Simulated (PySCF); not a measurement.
Gas-phase reaction: 2 SiH3Cl → SiH2Cl2 + SiH4

Method: PySCF energies (xtb for GFN2) plus ideal-gas RRHO corrections (1 bar). The comparison is the NASA 1993 polynomial table, which mixes measured and estimated data. † marks an energy on the PBE0/def2-TZVP geometry and frequencies; other levels use their own. CCSD(T) freezes the core. 6-31G* has spherical d functions here. All species are closed-shell singlets. B3LYP is the form with VWN-RPA correlation. CCSD(T) isn't extrapolated to the basis-set limit. The table's entry may be an old estimate for SiH3Cl, SiH2Cl2 (not checked at source).

```csv
level,"ΔH°(298 K), kJ"
table,-2.5
B3LYP/6-31G*,?
B3LYP/def2-TZVP†,-6.1
CCSD(T)/def2-SVP†,-10.2
GFN2-xTB,?
HF/6-31G*,?
HF/def2-TZVP†,-1.4
M06-2X/def2-TZVP†,-5.5
PBE0/def2-QZVP†,-6.8
PBE0/def2-SVP†,-9.9
ωB97X-V/def2-TZVP†,?
```

Q: Complete the blanks.

A: 
- B3LYP/6-31G*, ΔH°(298 K), kJ: -6.0
- GFN2-xTB, ΔH°(298 K), kJ: 17.1
- HF/6-31G*, ΔH°(298 K), kJ: 0.6
- ωB97X-V/def2-TZVP†, ΔH°(298 K), kJ: -7.2
